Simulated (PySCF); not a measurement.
Gas-phase reaction: 2 AlH3.NH3 + 2 NH = Al2H6 + 4 NH2

Energies from PySCF, thermal terms from the rigid-rotor harmonic-oscillator model, ideal gas at 1 bar. † marks an energy on the PBE0/def2-TZVP geometry and frequencies; other levels use their own. MP2 and CCSD(T) freeze the core. 6-31G* has spherical d functions here. Open shells (unrestricted): NH (multiplicity 3), NH2 (multiplicity 2); the rest are closed-shell singlets. Adducts (AlH3.NH3) have no counterpoise correction, and HF, PBE, BLYP, B3LYP and PBE0 lack dispersion. AlH3.NH3, Al2H6: computed as isolated molecules; such fragments, hydroxides, amides, oligomers or adducts are transient or little studied in the gas. MP2 isn't extrapolated to the basis-set limit; its ΔH°(298 K) is 277.4 kJ in def2-SVP and 229.5 kJ in def2-TZVPP. CCSD(T) isn't extrapolated to the basis-set limit; its ΔH°(298 K) is 253.9 kJ in def2-SVP and 210.8 kJ in def2-TZVPP. The harmonic model lacks anharmonicity and excited electronic states, which grow with temperature; levels with a mode under 35 cm⁻¹ are left out.

```csv
level,"ΔE electronic, kJ","ΔH°(298 K), kJ","ΔS°(298 K), J/K","ΔG°(1600 K), kJ"
CCSD(T)/def2-SVP†,280,254,152,24
HF/6-31G*,285,257,150,29
M06-2X/def2-TZVP†,247,221,152,-9
MP2/def2-SVP†,304,277,152,47
MP2/def2-TZVPP†,256,229,152,-1
PBE/def2-TZVP†,200,174,152,-56
PBE0/def2-TZVP,216,189,152,-41
r2SCAN/def2-TZVP†,197,170,152,-60
ωB97M-V/def2-TZVP†,240,213,152,-17
```
ΔH° is lowest at r2SCAN/def2-TZVP† and highest at MP2/def2-SVP†. No reference value is set beside these.
